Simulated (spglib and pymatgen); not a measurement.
Space group C2/c (No. 15); a = 8.976 Å, b = 9.368 Å, c = 9.268 Å, α = γ = 90.00°, β = 93.75°

```
atom  site  symmetry       x       y       z
----  ----  --------  ------  ------  ------
Mg      8f         1  0.3043  0.0537  0.1962
Mg      4e         2  0.0000  0.1520  0.7500
Ga      4e         2  0.0000  0.2312  0.2500
Ga      8f         1  0.0663  0.6278  0.0177
Ga      8f         1  0.2222  0.3330  0.1020
Ga      8f         1  0.1227  0.0682  0.4728
Co      8f         1  0.2423  0.2740  0.3555
```

### Question
Expand the sites to the full conventional cell.

### Answer
48 atoms, in fractional coordinates:

```tsv
atom	x	y	z
Mg	0.1957	0.4463	0.8038
Mg	0.1957	0.5537	0.3038
Mg	0.3043	0.0537	0.1962
Mg	0.3043	0.9463	0.6962
Mg	0.6957	0.0537	0.3038
Mg	0.6957	0.9463	0.8038
Mg	0.8043	0.4463	0.6962
Mg	0.8043	0.5537	0.1962
Mg	0.0000	0.1520	0.7500
Mg	0.0000	0.8480	0.2500
Mg	0.5000	0.3480	0.2500
Mg	0.5000	0.6520	0.7500
Ga	0.0000	0.2312	0.2500
Ga	0.0000	0.7688	0.7500
Ga	0.5000	0.2688	0.7500
Ga	0.5000	0.7312	0.2500
Ga	0.0663	0.3722	0.5177
Ga	0.0663	0.6278	0.0177
Ga	0.4337	0.1278	0.4823
Ga	0.4337	0.8722	0.9823
Ga	0.5663	0.1278	0.0177
Ga	0.5663	0.8722	0.5177
Ga	0.9337	0.3722	0.9823
Ga	0.9337	0.6278	0.4823
Ga	0.2222	0.3330	0.1020
Ga	0.2222	0.6670	0.6020
Ga	0.2778	0.1670	0.8980
Ga	0.2778	0.8330	0.3980
Ga	0.7222	0.1670	0.6020
Ga	0.7222	0.8330	0.1020
Ga	0.7778	0.3330	0.3980
Ga	0.7778	0.6670	0.8980
Ga	0.1227	0.0682	0.4728
Ga	0.1227	0.9318	0.9728
Ga	0.3773	0.4318	0.5272
Ga	0.3773	0.5682	0.0272
Ga	0.6227	0.4318	0.9728
Ga	0.6227	0.5682	0.4728
Ga	0.8773	0.0682	0.0272
Ga	0.8773	0.9318	0.5272
Co	0.2423	0.2740	0.3555
Co	0.2423	0.7260	0.8555
Co	0.2577	0.2260	0.6445
Co	0.2577	0.7740	0.1445
Co	0.7423	0.2260	0.8555
Co	0.7423	0.7740	0.3555
Co	0.7577	0.2740	0.1445
Co	0.7577	0.7260	0.6445
```

Coordinates from mp-571626 of the Materials Project (computed, not measured). By spglib and pymatgen, symprec 0.01 Å.
